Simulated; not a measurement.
Input:
A basis named .json is the Basis Set Exchange file of that set.

Input for the program:
```yaml
crystal:
  periodic: [false, false, false]
  atoms:
    - {symbol: Al, position_ang: [-0.00000000, -0.00000000, -0.65793774]}
    - {symbol: F, position_ang: [0.00000000, 0.00000000, 0.95035451]}
basis:
  gaussian:
    orbitals: aug-cc-pV_T+d_Z.json
    fitting: {mean_field: def2-universal-jkfit, correlation: aug-cc-pVTZ-RIFIT.json}
total_charge: 1
magnetization: {spin_polarized: true, initial_magnetization: 1}
correlation: {method: mp2, electrons: outside_noble_gas}
```

Task: Predict the final energy.

Result: -341.45159 Eh (RI-MP2/aug-cc-pV(T+d)Z). The basis has 101 functions.
